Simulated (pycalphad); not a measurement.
CALPHAD calculation (pycalphad, COST 507 light-alloy database (1999)), 1 atm. The database dates from 1999; later assessments differ in places, in temperatures and in the compounds included. Phase fractions are per mole of atoms.

Question: Give the equilibrium state of Al-1.32Zn-8.3Sn (at.%) at 880 K.

Answer: LIQUID, fraction 0.733, with 1.6 Zn, 11.3 Sn at.%; FCC_A1, fraction 0.267, with 0.50 Zn, 0.18 Sn at.%.

Question: Give the equilibrium state of Al-1.32Zn-8.3Sn (at.%) at 440 K.

Answer: FCC_A1, fraction 0.916, with 1.4 Zn, <0.01 Sn at.%; BCT_A5, fraction 0.084, with 0.21 Zn, 99.36 Sn at.%.

FCC_A1 is fcc; BCT_A5 is bct (Sn).
